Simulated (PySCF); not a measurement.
Gas-phase reaction: 2 BHCl2 + H2 ⇌ 2 BH2 + 2 Cl2

Energies from PySCF (xtb for GFN2), thermal terms from the rigid-rotor harmonic-oscillator model, ideal gas at 1 bar. S°(298 K) at PBE0/def2-TZVP differs from the NASA 1993 table for BH2 (+14 J/mol/K); whether the harmonic model or the table's entry is off was not settled. † marks an energy on the PBE0/def2-TZVP geometry and frequencies; other levels use their own. MP2 and CCSD(T) freeze the core. 6-31G* has spherical d functions here. Open shells (unrestricted): BH2 (multiplicity 2); the rest are closed-shell singlets. GFN2 has no spin-polarisation term. B3LYP is the form with VWN-RPA correlation. MP2 isn't extrapolated to the basis-set limit; its ΔH°(298 K) is 1249.6 kJ in def2-SVP and 1188.5 kJ in def2-TZVPP. CCSD(T) isn't extrapolated to the basis-set limit; its ΔH°(298 K) is 1212.4 kJ in def2-SVP and 1150.0 kJ in def2-TZVPP. The harmonic model lacks anharmonicity and excited electronic states, which grow with temperature; levels with a mode under 35 cm⁻¹ are left out.

```csv
level,"ΔE electronic, kJ","ΔH°(298 K), kJ","ΔS°(298 K), J/K","ΔG°(1600 K), kJ"
B3LYP/6-31G*,1175,1158,169,892
B3LYP/def2-TZVP†,1126,1110,167,848
BLYP/def2-TZVP†,1106,1091,167,828
CCSD(T)/def2-SVP†,1228,1212,167,950
GFN2-xTB,973,966,165,711
HF/6-31G*,1092,1075,169,808
M06-2X/def2-TZVP†,1157,1141,167,879
MP2/def2-TZVPP†,1204,1189,167,926
PBE/def2-SVP,1212,1196,169,929
PBE0/def2-SVP†,1225,1209,167,947
LDA/def2-TZVP†,1234,1218,167,956
```
ΔH° is lowest at GFN2-xTB and highest at LDA/def2-TZVP†. No reference value is set beside these.
